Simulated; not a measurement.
Unnamed-code run on a (100) slab of TiO2 (cut from a parent of space group no. 136; 12 atoms in the cell): self-consistent single point.

Method of the run: PBE, PAW files (plane waves; the unnamed code).

```xyz
12
Lattice="4.5762 0.0000 0.0000 0.0000 2.9511 0.0000 0.0000 0.0000 22.6490" Properties=species:S:1:pos:R:3 pbc="T T T"
Ti     0.0000     0.0000    10.1804
Ti     2.2881     1.4756     7.8923
O      1.3958     0.0000     7.0000
O      0.8924     1.4756     9.2881
O      3.6839     1.4756    11.0728
O      3.1805     0.0000     8.7847
Ti     0.0000     0.0000    14.7567
Ti     2.2881     1.4756    12.4685
O      1.3958     0.0000    11.5762
O      0.8924     1.4756    13.8643
O      3.6839     1.4756    15.6490
O      3.1805     0.0000    13.3609
```

Reference input (self-consistent single point, DFT, PBE, plane waves, PAW files): basis.ecutwfc = 30.9 Ry; kpoints.mp_grid.grid = 4 7 1; hamiltonian.xc = pbe; hamiltonian.pseudopotentials = {kind: paw} (the program's default PAW files); scf.occupations.method = fermi_dirac; scf.occupations.width = 0.0037 Ry. This run's input differs from it in these lines:

Input for the unnamed code:
```diff
@@ -20,3 +20,3 @@
 basis:
-  ecutwfc: 30.9 Ry
+  ecutwfc: 37.1 Ry
 kpoints:
```

The program printed (abridged):

```
SCF iter   1: F=—  HF=-14572.431155 eV  |F-HF|=—  |Δ(HF+E_count)|=         —  Δρ=1.60e-1  dr2=8.40e1  ethr=3.10e-3  ⟨swp⟩=6.2  Hψ=2729  notcnv=0
all-band conjugate gradients solve this SCF's bands
preconditioner: auto → Resta (q_TF=auto, 2.249 Å⁻¹)
SCF iter   2: F=—  HF=-14565.567918 eV  |F-HF|=—  |Δ(HF+E_count)|=    6.86e0  Δρ=2.23e-1  dr2=1.80e2  ethr=3.10e-3  ⟨swp⟩=4.7  Hψ=2059  notcnv=0  defer=64
   [... lines left out ...]
SCF iter  12: F=—  HF=-14552.268628 eV  |F-HF|=—  |Δ(HF+E_count)|=   2.45e-4  Δρ=1.12e-4  dr2=4.00e-5  ethr=3.34e-8  ⟨swp⟩=2.4  Hψ=1267  notcnv=0  defer=50
SCF iter  13: F=—  HF=-14552.268624 eV  |F-HF|=—  |Δ(HF+E_count)|=   3.76e-6  Δρ=1.53e-5  dr2=3.77e-7  ethr=3.34e-8  ⟨swp⟩=2.0  Hψ=996  notcnv=0  defer=50
SCF iter  14: F=—  HF=-14552.268625 eV  |F-HF|=—  |Δ(HF+E_count)|=   5.68e-7  Δρ=9.28e-6  dr2=2.93e-7  ethr=1.04e-10  ⟨swp⟩=14.8  Hψ=3756  notcnv=0
SCF iter  15: F=-14552.268625 eV  HF=-14552.268625 eV  |F-HF|=6.06e-10  |Δ(HF+E_count)|=   5.72e-8  Δρ=4.32e-6  dr2=5.53e-8  ethr=1.04e-10  ⟨swp⟩=3.0  Hψ=2485  notcnv=0
SCF 1 converged in 15 iterations: F = -14552.268625 eV  dr2 = 5.53e-8
Free energy (F): -14552.268625 eV
Internal energy: -14552.268625 eV  (E = F + TS)
E sigma→0 (E₀):  -14552.268625 eV
Fermi energy:    0.321527 eV
--- Forces (eV/Å), atoms counted from 1 ---
  atom   1  Ti    -0.17834378    -0.00000000    -0.05588907
  atom   2  Ti    -3.70357357    -0.00000000    -0.76720227
  atom   3  O      1.99577081    -0.00000000     0.63020973
  atom   4  O      0.60385848     0.00000000    -0.48993616
  atom   5  O      0.03799408    -0.00000000    -0.03148681
  atom   6  O      1.24428507     0.00000000     0.01285938
  atom   7  Ti    -3.70357357    -0.00000000     0.76720227
  atom   8  Ti    -0.17834378    -0.00000000     0.05588907
  atom   9  O      0.03799408    -0.00000000     0.03148681
   [... lines left out ...]
  atom  12  O      0.60385848     0.00000000     0.48993616
--- Stress (GPa, compression-positive) ---
        0.428753       0.000000      -0.000000
        0.000000      -0.925210       0.000000
       -0.000000       0.000000       0.989737
  P = ⅓ Tr σ = 0.1644 GPa (1.644 kbar)
  The stress holds the Pulay correction. Without it, at fixed plane waves, as pw.x and ABINIT print it: P = 0.1485 GPa
```

The run converged in 15 iterations. Against the reference run the free energy drops by 2.5 meV/atom, the largest force moves little (3.783 to 3.782 eV/Å) and the gap on the mesh stays at 2.315 eV.

The starting cell has typed, rounded lattice constants, without a prior relaxation at this level. The slab is cut from that crystal, and its faces are unrelaxed. Its lattice was rescaled by up to half a per cent. Spin polarisation is off, though cut faces can carry moments; a gap of a slab can lie between surface states. Forces in this geometry exceed 1 eV/Å.
